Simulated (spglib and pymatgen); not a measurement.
```cif
data_O8Pr2Sr4
_chemical_formula_sum 'Sr4 Pr2 O8'
_space_group_name_H-M_alt 'Pbam'
_space_group_IT_number 55
_space_group_name_Hall '-P 2 2ab'
_cell_length_a 6.28153
_cell_length_b 10.38794
_cell_length_c 3.73472
_cell_angle_alpha 90.000
_cell_angle_beta 90.000
_cell_angle_gamma 90.000
loop_
_atom_site_label
_atom_site_type_symbol
_atom_site_symmetry_multiplicity
_atom_site_Wyckoff_symbol
_atom_site_fract_x
_atom_site_fract_y
_atom_site_fract_z
_atom_site_occupancy
Sr1 Sr 4 h 0.06398 0.32296 0.50000 1
Pr1 Pr 2 a 0.00000 0.00000 0.00000 1
O1 O 4 g 0.34784 0.29423 0.00000 1
O2 O 4 h 0.23652 0.04392 0.50000 1
```

### Question
Which lines does a powder of this crystal give with Cu Kα radiation (λ = 1.54184 Å)?

### Answer
Simulated powder pattern, Cu Kα, λ = 1.54184 Å (kinematic, ideal powder, no thermal factors, no anomalous dispersion; the 30 strongest lines at most, above 1 %, up to 2θ = 90°):

```csv
2θ (°),d (Å),I/Imax (%),hkl
16.49,5.375,20,(110)
22.21,4.003,4.6,(120)
28.42,3.141,22,(200)
29.12,3.067,81,(111)
29.46,3.032,100,(130)+(021)
29.72,3.006,5.9,(210)
34.54,2.597,4.3,(040)
37.47,2.400,6.4,(140)
38.44,2.342,17,(211)
41.39,2.181,42,(221)
42.39,2.132,11,(041)
46.78,1.942,5.3,(320)
48.77,1.867,15,(002)
50.75,1.799,10,(311)
50.97,1.792,8.6,(330)
51.83,1.764,13,(241)+(112)
52.46,1.744,26,(151)
52.88,1.731,7.5,(060)
53.16,1.723,6.4,(321)
57.41,1.605,6.5,(202)
58.00,1.590,21,(132)
61.12,1.516,8.2,(260)+(042)
68.39,1.372,4.1,(351)
73.21,1.293,5.7,(332)
74.78,1.270,5.3,(062)
77.89,1.226,4.4,(081)
78.94,1.213,4.6,(113)
81.83,1.177,6.0,(262)
84.88,1.142,6.0,(281)+(172)
86.07,1.130,4.7,(223)
```

The structure is the DFT-relaxed one (GGA, GGA+U or r2SCAN) of Materials Project entry mp-19975. By spglib and pymatgen, symprec 0.01 Å.
